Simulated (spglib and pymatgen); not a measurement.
Simulated powder pattern, Cu Kα1, λ = 1.54056 Å (kinematic, ideal powder, no thermal factors, no anomalous dispersion; the 14 strongest lines at most, above 1 %, up to 2θ = 90°):

```json
[
 {"2θ (°)": "17.04", "I/Imax (%)": "7.0"},
 {"2θ (°)": "24.18", "I/Imax (%)": "11"},
 {"2θ (°)": "34.46", "I/Imax (%)": "45"},
 {"2θ (°)": "38.68", "I/Imax (%)": "81"},
 {"2θ (°)": "42.54", "I/Imax (%)": "100"},
 {"2θ (°)": "52.76", "I/Imax (%)": "2.3"},
 {"2θ (°)": "55.86", "I/Imax (%)": "2.5"},
 {"2θ (°)": "61.74", "I/Imax (%)": "2.9"},
 {"2θ (°)": "64.56", "I/Imax (%)": "17"},
 {"2θ (°)": "67.31", "I/Imax (%)": "50"},
 {"2θ (°)": "72.66", "I/Imax (%)": "16"},
 {"2θ (°)": "82.96", "I/Imax (%)": "14"},
 {"2θ (°)": "85.49", "I/Imax (%)": "17"},
 {"2θ (°)": "88.01", "I/Imax (%)": "13"}
]
```

Problem. Which structure gives this pattern?
A. CePdPt4, P-6m2 (No. 187), a = b = 5.3739 Å, c = 4.4499 Å, α = β = 90.00°, γ = 120.00°
B. ZrNb2Pd9, I4/mmm (No. 139), a = b = 3.9709 Å, c = 24.3901 Å, α = β = γ = 90.00°
C. Nb6PdPt, Pm-3 (No. 200), a = b = c = 5.2007 Å, α = β = γ = 90.00°

Solution. C, Nb6PdPt, Pm-3 (No. 200), a = b = c = 5.2007 Å, α = β = γ = 90.00°

Other candidates: ZrNb2Pd9, DFT-relaxed, Materials Project mp-1215244; CePdPt4, DFT-relaxed, Materials Project mp-1226749.

The structure is the DFT-relaxed one (GGA, GGA+U or r2SCAN) of Materials Project entry mp-1220391. Analysis: spglib and pymatgen, 0.01 Å.
